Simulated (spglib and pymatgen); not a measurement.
KNb(CuS2)2 in Ama2

Space group Ama2 (No. 40); a = 7.4303 Å, b = 18.3749 Å, c = 5.5456 Å, α = β = γ = 90.00°

| atom | site | symmetry | x | y | z |
|---|---|---|---|---|---|
| K | 4b | m.. | 0.2500 | 0.3176 | 0.2458 |
| Nb | 4b | m.. | 0.2500 | 0.1130 | 0.5000 |
| Cu | 4a | ..2 | 0.0000 | 0.0000 | 0.4789 |
| Cu | 4b | m.. | 0.2500 | 0.1087 | 0.9999 |
| S | 4b | m.. | 0.2500 | 0.0081 | 0.7371 |
| S | 4b | m.. | 0.2500 | 0.2120 | 0.7530 |
| S | 8c | 1 | 0.5024 | 0.1074 | 0.2541 |

### Question
Generate every atomic position in the conventional cell.

### Answer
32 atoms, in fractional coordinates:

| atom | x | y | z |
|---|---|---|---|
| K | 0.2500 | 0.3176 | 0.2458 |
| K | 0.2500 | 0.8176 | 0.7458 |
| K | 0.7500 | 0.1824 | 0.7458 |
| K | 0.7500 | 0.6824 | 0.2458 |
| Nb | 0.2500 | 0.1130 | 0.5000 |
| Nb | 0.2500 | 0.6130 | 0.0000 |
| Nb | 0.7500 | 0.3870 | 0.0000 |
| Nb | 0.7500 | 0.8870 | 0.5000 |
| Cu | 0.0000 | 0.0000 | 0.4789 |
| Cu | 0.0000 | 0.5000 | 0.9789 |
| Cu | 0.5000 | 0.0000 | 0.4789 |
| Cu | 0.5000 | 0.5000 | 0.9789 |
| Cu | 0.2500 | 0.1087 | 0.0000 |
| Cu | 0.2500 | 0.6087 | 0.5000 |
| Cu | 0.7500 | 0.3913 | 0.5000 |
| Cu | 0.7500 | 0.8913 | 0.0000 |
| S | 0.2500 | 0.0081 | 0.7371 |
| S | 0.2500 | 0.5081 | 0.2371 |
| S | 0.7500 | 0.4919 | 0.2371 |
| S | 0.7500 | 0.9919 | 0.7371 |
| S | 0.2500 | 0.2120 | 0.7530 |
| S | 0.2500 | 0.7120 | 0.2530 |
| S | 0.7500 | 0.2880 | 0.2530 |
| S | 0.7500 | 0.7880 | 0.7530 |
| S | 0.0024 | 0.3926 | 0.7541 |
| S | 0.0024 | 0.8926 | 0.2541 |
| S | 0.4976 | 0.3926 | 0.7541 |
| S | 0.4976 | 0.8926 | 0.2541 |
| S | 0.5024 | 0.1074 | 0.2541 |
| S | 0.5024 | 0.6074 | 0.7541 |
| S | 0.9976 | 0.1074 | 0.2541 |
| S | 0.9976 | 0.6074 | 0.7541 |

Structure: Materials Project mp-1106233, relaxed with DFT. Analysis: spglib and pymatgen, 0.01 Å.
